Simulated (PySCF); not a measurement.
Gas-phase reaction: (CH3)2NH + CH4 = (CH3)3N + H2

Energies from PySCF (xtb for GFN2), thermal terms from the rigid-rotor harmonic-oscillator model, ideal gas at 1 bar. † marks an energy on the PBE0/def2-TZVP geometry and frequencies; other levels use their own. MP2 freezes the core. 6-31G* has spherical d functions here. All species are closed-shell singlets. MP2 isn't extrapolated to the basis-set limit.

```
level              ΔH°(298 K), kJ
-----------------  --------------
GFN2-xTB                      ___
HF/6-31G*                     ___
MP2/def2-SVP†                  61
MP2/def2-TZVPP†                62
PBE0/def2-QZVP†                74
r2SCAN/def2-TZVP†             ___
LDA/def2-TZVP†                 53
```

Problem. Some entries are withheld; supply them.

Solution. 
- GFN2-xTB, ΔH°(298 K), kJ: 36
- HF/6-31G*, ΔH°(298 K), kJ: 82
- r2SCAN/def2-TZVP†, ΔH°(298 K), kJ: 66
